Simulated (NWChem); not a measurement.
|  | SMILES | formula | geometry optimised at |
|---|---|---|---|
| A | [F][GeH] | GeHF, singlet | PBE0/def2-SVP |
| B | [Cl][SnH] | SnHCl, singlet | PBE0/def2-SVP |
| C | [F][HfH2][F] | HfH2F2 | PBE0/def2-SVP |
| D | O(C[SiH3])[SiH3] | CH8OSi2 | PBE0/def2-SVP |

### Question
Rank by lowest singlet excitation energy, lowest first, as NWChem gives it at PBE/def2-SVP, TDA; def2 core potentials past Kr. Flexible species stand in one conformer each, which need not be the lowest.

### Answer
B (2.51 eV), A (2.93 eV), C (4.42 eV), D (6.31 eV)
